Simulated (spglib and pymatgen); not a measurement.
A powder of Nd(AlAu)$_{2}$ is tetragonal.

Simulated powder pattern, Cu Kα, λ = 1.54184 Å (kinematic, ideal powder, no thermal factors, no anomalous dispersion; the 18 strongest lines at most, above 1 %, up to 2θ = 90°):

```tsv
2θ (°)	I/Imax (%)
25.53	30
26.51	37
30.04	75
32.79	60
33.58	100
41.15	69
45.34	28
48.16	26
49.05	21
49.62	14
53.59	30
59.61	23
60.92	13
65.16	21
68.19	15
70.18	24
77.94	12
86.63	17
```

### Question
What lattice and cell parameters give these lines?

### Answer
Centring P, a = b = 4.387 Å, c = 10.468 Å, α = β = γ = 90.00°. Lines: 25.53° (003), 26.51° (102), 30.04° (111), 32.79° (103), 33.58° (112), 41.15° (200), 45.34° (114), 48.16° (105), 49.05° (203), 49.62° (212), 53.59° (213), 59.61° (220), 60.92° (116), 65.16° (215), 68.19° (311), 70.18° (312), 77.94° (314), 86.63° (208). The structure behind the pattern has space group P4/nmm, origin choice 1 (No. 129); the lines alone need not fix it.

The structure is the DFT-relaxed one (GGA, GGA+U or r2SCAN) of Materials Project entry mp-1078947. By spglib and pymatgen, symprec 0.01 Å.
